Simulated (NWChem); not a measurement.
```
                     SMILES   formula  geometry optimised at
-  ------------------------  --------  ---------------------
A  [NH]=[Mo](=[O])([OH])[F]  MoNH2O2F          PBE0/def2-SVP
B                  B1NBNBN1    B3N3H6          PBE0/def2-SVP
C           FC1(F)C[C@H]1Cl  C3H3ClF2    PBE-D3(BJ)/def2-SVP
D          O[SiH2]C#C[SiH3]  C2H6OSi2          PBE0/def2-SVP
```

**Question.** Rank by dipole moment, lowest first, as NWChem gives it at B97-2/def2-SVP; def2 core potentials past Kr. Flexible species stand in one conformer each, which need not be the lowest.

**Answer.** B (0.00 D), D (1.42 D), C (2.09 D), A (3.23 D)
